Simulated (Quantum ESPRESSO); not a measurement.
# Convergence series on Tl₃Zn (P1, 4 atoms in the cell)

```xyz
4
Lattice="0.0000 3.8311 3.8311 3.8311 0.0000 3.8311 3.8311 3.8311 0.0000" Properties=species:S:1:pos:R:3 pbc="T T T"
Zn     0.0902     0.0091    -0.0313
Tl     3.7862     3.8290     3.8279
Tl     1.8700     1.9043     1.9648
Tl     5.7470     5.7510     5.7319
```

Level of theory: LDA (PZ), GBRV 1.5 ultrasoft (LDA) pseudopotentials (plane waves; Quantum ESPRESSO).

The starting cell comes from a database of computed structures (which also holds hypothetical and non-ambient phases and stackings), without a prior relaxation at this level. Its atoms were displaced at random from the sites of space group no. 225. In the base run, with a pressure of about -4 GPa the cell is away from its equilibrium volume at this level.

Held fixed: occupations = smearing; smearing = marzari-vanderbilt; degauss = 0.0036749 Ry; potentials = {Zn: zn_lda_v1.uspp.F.UPF, Tl: tl_lda_v1.2.uspp.F.UPF}; K_POINTS = automatic 4 4 4 0 0 0; conv_thr = 1e-10 Ry. Moved along with it: ecutrho.

ΔF is the free energy per atom less that of the last row (88 Ry).

The series runs over ecutwfc = 20 Ry; 25 Ry; 30 Ry; 35 Ry; 40 Ry; 45 Ry; 50 Ry; 57 Ry; 65 Ry; 75 Ry; 88 Ry.

Problem. From which setting on does the pressure stay within 0.5 GPa of the last one?

Solution. From ecutwfc = 45 Ry on; the one before it is off by 1.1 GPa. The value it settles on is -4.2 GPa at this level of theory and with the other settings as held.

Problem. From which setting on does the energy stay within 10 meV/atom of the last one?

Solution. From ecutwfc = 65 Ry on; the one before it is off by 19 meV/atom.

```json
[
 {"ecutwfc": "20 Ry", "ΔF (meV/atom)": "8392.6", "pressure (GPa)": "-214.33", "largest force (eV/Å)": "0.157", "plane waves": "1162", "iterations": "12", "rough core time (s)": "30"},
 {"ecutwfc": "25 Ry", "ΔF (meV/atom)": "1519.7", "pressure (GPa)": "-53.60", "largest force (eV/Å)": "0.145", "plane waves": "1639", "iterations": "11", "rough core time (s)": "60"},
 {"ecutwfc": "30 Ry", "ΔF (meV/atom)": "320.1", "pressure (GPa)": "-13.62", "largest force (eV/Å)": "0.137", "plane waves": "2148", "iterations": "11", "rough core time (s)": "60"},
 {"ecutwfc": "35 Ry", "ΔF (meV/atom)": "119.6", "pressure (GPa)": "-6.68", "largest force (eV/Å)": "0.135", "plane waves": "2685", "iterations": "12", "rough core time (s)": "60"},
 {"ecutwfc": "40 Ry", "ΔF (meV/atom)": "55.6", "pressure (GPa)": "-5.35", "largest force (eV/Å)": "0.135", "plane waves": "3287", "iterations": "12", "rough core time (s)": "100"},
 {"ecutwfc": "45 Ry", "ΔF (meV/atom)": "33.0", "pressure (GPa)": "-4.45", "largest force (eV/Å)": "0.135", "plane waves": "3895", "iterations": "12", "rough core time (s)": "100"},
 {"ecutwfc": "50 Ry", "ΔF (meV/atom)": "28.2", "pressure (GPa)": "-4.29", "largest force (eV/Å)": "0.135", "plane waves": "4573", "iterations": "12", "rough core time (s)": "200"},
 {"ecutwfc": "57 Ry", "ΔF (meV/atom)": "18.7", "pressure (GPa)": "-4.50", "largest force (eV/Å)": "0.135", "plane waves": "5577", "iterations": "12", "rough core time (s)": "200"},
 {"ecutwfc": "65 Ry", "ΔF (meV/atom)": "8.9", "pressure (GPa)": "-4.29", "largest force (eV/Å)": "0.135", "plane waves": "6754", "iterations": "12", "rough core time (s)": "200"},
 {"ecutwfc": "75 Ry", "ΔF (meV/atom)": "5.3", "pressure (GPa)": "-4.25", "largest force (eV/Å)": "0.135", "plane waves": "8372", "iterations": "12", "rough core time (s)": "300"},
 {"ecutwfc": "88 Ry", "ΔF (meV/atom)": "0.00", "pressure (GPa)": "-4.21", "largest force (eV/Å)": "0.135", "plane waves": "10657", "iterations": "12", "rough core time (s)": "400"}
]
```
